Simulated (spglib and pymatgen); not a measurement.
# Pm: a form to analyse

The cell below is in an arbitrary setting: basis, origin, orientation and order of atoms are not standard.

```cif
data_Pm3
_chemical_formula_sum 'Pm3'
_space_group_name_H-M_alt 'P 1'
_space_group_IT_number 1
_cell_length_a 9.06185
_cell_length_b 17.74224
_cell_length_c 9.78764
_cell_angle_alpha 29.892
_cell_angle_beta 39.502
_cell_angle_gamma 11.776
loop_
_space_group_symop_operation_xyz
  'x, y, z'
loop_
_atom_site_label
_atom_site_type_symbol
_atom_site_fract_x
_atom_site_fract_y
_atom_site_fract_z
_atom_site_occupancy
Pm1 Pm 0.53071 0.43064 0.10152 1
Pm2 Pm 0.97534 0.43064 0.32384 1
Pm3 Pm 0.41996 0.43064 0.54615 1
```

### Question
Find the space group, the conventional cell and the occupied Wyckoff positions.

### Answer
Trigonal, point group -3m, Pearson symbol hR3; the primitive cell holds 3 atoms. Sites, in one of the equivalent choices of origin:

Space group R-3m, hexagonal axes (No. 166); a = b = 3.699 Å, c = 26.420 Å, α = β = 90.00°, γ = 120.00°

| atom | site | symmetry | x | y | z |
|---|---|---|---|---|---|
| Pm | 3a | -3m | 0.0000 | 0.0000 | 0.0000 |
| Pm | 6c | 3m | 0.0000 | 0.0000 | 0.2223 |

The structure is the DFT-relaxed one (GGA, GGA+U or r2SCAN) of Materials Project entry mp-1186440. (spglib and pymatgen; tolerance 0.01 Å.)
